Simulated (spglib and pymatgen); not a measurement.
Na$_{3}$DyBr$_{6}$ in P2₁/c

Space group P2₁/c (No. 14); a = 7.192 Å, b = 7.675 Å, c = 12.811 Å, α = 90.00°, β = 123.33°, γ = 90.00°

```tsv
atom	site	symmetry	x	y	z
Na	2d	-1	0.5000	0.0000	0.5000
Na	4e	1	0.7069	0.0859	0.2376
Dy	2a	-1	0.0000	0.0000	0.0000
Br	4e	1	0.2471	0.3086	0.0795
Br	4e	1	0.0969	0.9378	0.2410
Br	4e	1	0.3837	0.8205	0.0652
```

Q: List all atoms of the conventional cell.

A: 20 atoms, in fractional coordinates:

| atom | x | y | z |
|---|---|---|---|
| Na | 0.5000 | 0.0000 | 0.5000 |
| Na | 0.5000 | 0.5000 | 0.0000 |
| Na | 0.2931 | 0.5859 | 0.2624 |
| Na | 0.2931 | 0.9141 | 0.7624 |
| Na | 0.7069 | 0.0859 | 0.2376 |
| Na | 0.7069 | 0.4141 | 0.7376 |
| Dy | 0.0000 | 0.0000 | 0.0000 |
| Dy | 0.0000 | 0.5000 | 0.5000 |
| Br | 0.2471 | 0.1914 | 0.5795 |
| Br | 0.2471 | 0.3086 | 0.0795 |
| Br | 0.7529 | 0.6914 | 0.9205 |
| Br | 0.7529 | 0.8086 | 0.4205 |
| Br | 0.0969 | 0.5622 | 0.7410 |
| Br | 0.0969 | 0.9378 | 0.2410 |
| Br | 0.9031 | 0.0622 | 0.7590 |
| Br | 0.9031 | 0.4378 | 0.2590 |
| Br | 0.3837 | 0.6795 | 0.5652 |
| Br | 0.3837 | 0.8205 | 0.0652 |
| Br | 0.6163 | 0.1795 | 0.9348 |
| Br | 0.6163 | 0.3205 | 0.4348 |

Coordinates from mp-1210536 of the Materials Project (computed, not measured). By spglib and pymatgen, symprec 0.01 Å.
